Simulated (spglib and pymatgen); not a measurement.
**Na2BSO4F3 in P-1**

Space group P-1 (No. 2); a = 6.707 Å, b = 6.725 Å, c = 6.737 Å, α = 84.36°, β = 66.33°, γ = 84.25°

```json
[
 {"atom": "Na", "site": "2i", "symmetry": "1", "x": "0.2701", "y": "0.1543", "z": "0.6153"},
 {"atom": "Na", "site": "2i", "symmetry": "1", "x": "0.2770", "y": "0.5958", "z": "0.2341"},
 {"atom": "B", "site": "2i", "symmetry": "1", "x": "0.1621", "y": "0.1247", "z": "0.1445"},
 {"atom": "S", "site": "2i", "symmetry": "1", "x": "0.7703", "y": "0.3494", "z": "0.2734"},
 {"atom": "O", "site": "2i", "symmetry": "1", "x": "0.9779", "y": "0.2387", "z": "0.1066"},
 {"atom": "O", "site": "2i", "symmetry": "1", "x": "0.6515", "y": "0.4366", "z": "0.1416"},
 {"atom": "O", "site": "2i", "symmetry": "1", "x": "0.1566", "y": "0.4997", "z": "0.6301"},
 {"atom": "O", "site": "2i", "symmetry": "1", "x": "0.6501", "y": "0.1985", "z": "0.4432"},
 {"atom": "F", "site": "2i", "symmetry": "1", "x": "0.2343", "y": "0.2269", "z": "0.2749"},
 {"atom": "F", "site": "2i", "symmetry": "1", "x": "0.0977", "y": "0.9324", "z": "0.2505"},
 {"atom": "F", "site": "2i", "symmetry": "1", "x": "0.3279", "y": "0.1011", "z": "0.9373"}
]
```

Q: Expand the sites to the full conventional cell.

A: 22 atoms, in fractional coordinates:

| atom | x | y | z |
|---|---|---|---|
| Na | 0.2701 | 0.1543 | 0.6153 |
| Na | 0.7299 | 0.8457 | 0.3847 |
| Na | 0.2770 | 0.5958 | 0.2341 |
| Na | 0.7230 | 0.4042 | 0.7659 |
| B | 0.1621 | 0.1247 | 0.1445 |
| B | 0.8379 | 0.8753 | 0.8555 |
| S | 0.2297 | 0.6506 | 0.7266 |
| S | 0.7703 | 0.3494 | 0.2734 |
| O | 0.0221 | 0.7613 | 0.8934 |
| O | 0.9779 | 0.2387 | 0.1066 |
| O | 0.3485 | 0.5634 | 0.8584 |
| O | 0.6515 | 0.4366 | 0.1416 |
| O | 0.1566 | 0.4997 | 0.6301 |
| O | 0.8434 | 0.5003 | 0.3699 |
| O | 0.3499 | 0.8015 | 0.5568 |
| O | 0.6501 | 0.1985 | 0.4432 |
| F | 0.2343 | 0.2269 | 0.2749 |
| F | 0.7657 | 0.7731 | 0.7251 |
| F | 0.0977 | 0.9324 | 0.2505 |
| F | 0.9023 | 0.0676 | 0.7495 |
| F | 0.3279 | 0.1011 | 0.9373 |
| F | 0.6721 | 0.8989 | 0.0627 |

Structure: Materials Project mp-1191673, relaxed with DFT. Worked out with spglib and pymatgen to 0.01 Å.
